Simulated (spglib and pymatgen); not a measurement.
```
Yb4As2O
1.0
   -2.25775     2.25775     7.65480
    2.25775    -2.25775     7.65480
    2.25775     2.25775    -7.65480
Yb As O
4 2 1
Direct
  0.83102   0.83102   0.00000
  0.16898   0.16898   0.00000
  0.50000   0.00000   0.50000
  0.00000   0.50000   0.50000
  0.63692   0.63692   0.00000
  0.36308   0.36308   0.00000
  0.00000   0.00000   0.00000
```

Q: Give the reciprocal lattice vectors (with 2π) and the volume of the Brillouin zone.

A: rows in 1/Å:
```
0.0000  1.3915  0.4104
1.3915  0.0000  0.4104
1.3915  1.3915  0.0000
```

Zone volume 1.589 Å⁻³.

Q: Reduce the Γ-centred 10×10×10 Monkhorst–Pack mesh by symmetry and time reversal: how many points are left?

A: 102 of 1000.

Q: Which high-symmetry points and path would a band plot use?

A: This is not unique; one that fits is the path of Hinuma et al. (seekpath, lattice type tI2): Γ–X, X–P, P–N, N–Γ, Γ–M, M–S, S_0–Γ, X–R, G–M.

```json
[
 {"point": "Γ", "k1": "0.0000", "k2": "0.0000", "k3": "0.0000"},
 {"point": "X", "k1": "0.0000", "k2": "0.0000", "k3": "0.5000"},
 {"point": "P", "k1": "0.2500", "k2": "0.2500", "k3": "0.2500"},
 {"point": "N", "k1": "0.0000", "k2": "0.5000", "k3": "0.0000"},
 {"point": "M", "k1": "0.5000", "k2": "0.5000", "k3": "-0.5000"},
 {"point": "S", "k1": "0.2717", "k2": "0.7283", "k3": "-0.2717"},
 {"point": "S_0", "k1": "-0.2717", "k2": "0.2717", "k3": "0.2717"},
 {"point": "R", "k1": "-0.0435", "k2": "0.0435", "k3": "0.5000"},
 {"point": "G", "k1": "0.5000", "k2": "0.5000", "k3": "-0.0435"}
]
```

Coordinates from mp-9799 of the Materials Project (computed, not measured). By spglib and pymatgen, symprec 0.01 Å.
